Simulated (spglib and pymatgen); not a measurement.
Total pair distribution g(r) of the ideal crystal, all pairs weighted alike, broadened by a Gaussian of σ = 0.08 Å:

(r (Å), g(r)): (1.8, 0.00); (1.9, 0.01); (2.0, 0.21); (2.1, 1.78); (2.2, 3.24); (2.3, 1.25); (2.4, 0.10); (2.5, 0.00); (2.6, 0.00); (2.7, 0.00); (2.8, 0.00); (2.9, 0.00); (3.0, 0.00); (3.1, 0.00); (3.2, 0.00); (3.3, 0.04); (3.4, 0.44); (3.5, 2.10); (3.6, 3.97); (3.7, 3.71); (3.8, 2.46); (3.9, 0.91); (4.0, 0.73); (4.1, 1.30); (4.2, 1.47); (4.3, 1.31); (4.4, 1.33); (4.5, 0.99); (4.6, 0.44); (4.7, 0.30); (4.8, 0.57); (4.9, 0.61); (5.0, 0.44); (5.1, 0.46); (5.2, 0.52); (5.3, 0.56); (5.4, 0.69); (5.5, 1.01); (5.6, 1.28); (5.7, 1.60); (5.8, 1.32); (5.9, 0.95); (6.0, 0.68)

Q: To which candidate does the pair distribution belong?
A) Cs2WS4, Pnma (No. 62), a = 10.2241 Å, b = 7.3281 Å, c = 12.9699 Å, α = β = γ = 90.00°
B) Cs2Mn3S4, Ibam (No. 72), a = 6.0833 Å, b = 11.6128 Å, c = 14.1715 Å, α = β = γ = 90.00°
C) Rb2WS4, Pnma (No. 62), a = 9.7758 Å, b = 7.0911 Å, c = 12.5886 Å, α = β = γ = 90.00°
D) K2WS4, Pnma (No. 62), a = 9.3555 Å, b = 6.9660 Å, c = 12.3521 Å, α = β = γ = 90.00°

A: A, Cs2WS4, Pnma (No. 62), a = 10.2241 Å, b = 7.3281 Å, c = 12.9699 Å, α = β = γ = 90.00°

Other candidates: Rb2WS4, DFT-relaxed, Materials Project mp-17048; K2WS4, DFT-relaxed, Materials Project mp-1211879; Cs2Mn3S4, DFT-relaxed, Materials Project mp-2884.

Coordinates from mp-17361 of the Materials Project (computed, not measured). Analysis: spglib and pymatgen, 0.01 Å.
